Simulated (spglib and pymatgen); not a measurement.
The cell below is in an arbitrary setting: basis, origin, orientation and order of atoms are not standard.

```cif
data_F20Rb8Sb4
_chemical_formula_sum 'F20 Rb8 Sb4'
_space_group_name_H-M_alt 'P 1'
_space_group_IT_number 1
_cell_length_a 15.17826
_cell_length_b 6.39213
_cell_length_c 12.53693
_cell_angle_alpha 90.000
_cell_angle_beta 145.688
_cell_angle_gamma 90.000
loop_
_space_group_symop_operation_xyz
  'x, y, z'
loop_
_atom_site_label
_atom_site_type_symbol
_atom_site_fract_x
_atom_site_fract_y
_atom_site_fract_z
_atom_site_occupancy
F1 F 0.20570 0.10437 0.90807 1
F2 F 0.57834 0.60437 0.39384 1
F3 F 0.70570 0.10437 0.70935 1
F4 F 0.07834 0.60437 0.96886 1
F5 F 0.31776 0.60437 0.52013 1
F6 F 0.01173 0.35437 0.11474 1
F7 F 0.94512 0.10437 0.26062 1
F8 F 0.01173 0.85437 0.11474 1
F9 F 0.18159 0.86827 0.66758 1
F10 F 0.81776 0.60437 0.32141 1
F11 F 0.34187 0.84047 0.32786 1
F12 F 0.68159 0.34047 0.90162 1
F13 F 0.18159 0.34047 0.66758 1
F14 F 0.84187 0.84047 0.56190 1
F15 F 0.68159 0.86827 0.90162 1
F16 F 0.51173 0.35437 0.11474 1
F17 F 0.34187 0.36827 0.32786 1
F18 F 0.44512 0.10437 0.83564 1
F19 F 0.84187 0.36827 0.56190 1
F20 F 0.51173 0.85437 0.11474 1
Rb1 Rb 0.35913 0.10437 0.53707 1
Rb2 Rb 0.02220 0.60437 0.35290 1
Rb3 Rb 0.52220 0.60437 0.89752 1
Rb4 Rb 0.00126 0.10437 0.87658 1
Rb5 Rb 0.66433 0.60437 0.69241 1
Rb6 Rb 0.85913 0.10437 0.38721 1
Rb7 Rb 0.16433 0.60437 0.84227 1
Rb8 Rb 0.50126 0.10437 0.33196 1
Sb1 Sb 0.83197 0.10437 0.99848 1
Sb2 Sb 0.33197 0.10437 0.87148 1
Sb3 Sb 0.19149 0.60437 0.23100 1
Sb4 Sb 0.69149 0.60437 0.35800 1
```

Question: Determine the space group and list the independent atoms.

Answer: Orthorhombic, point group mmm, Pearson symbol oP32; the primitive cell holds 32 atoms. Sites, in one of the equivalent choices of origin:

Space group Pnma (No. 62); a = 8.556 Å, b = 6.392 Å, c = 12.537 Å, α = β = γ = 90.00°

| atom | site | symmetry | x | y | z |
|---|---|---|---|---|---|
| Rb | 4c | .m. | 0.0105 | 0.2500 | 0.2277 |
| Rb | 4c | .m. | 0.1526 | 0.2500 | 0.5749 |
| Sb | 4c | .m. | 0.1798 | 0.2500 | 0.9365 |
| F | 4c | .m. | 0.3060 | 0.2500 | 0.0994 |
| F | 8d | 1 | 0.1699 | 0.5139 | 0.3830 |
| F | 4a | -1 | 0.0000 | 0.0000 | 0.0000 |
| F | 4c | .m. | 0.0666 | 0.2500 | 0.7875 |

Coordinates from mp-1209567 of the Materials Project (computed, not measured). Worked out with spglib and pymatgen to 0.01 Å.
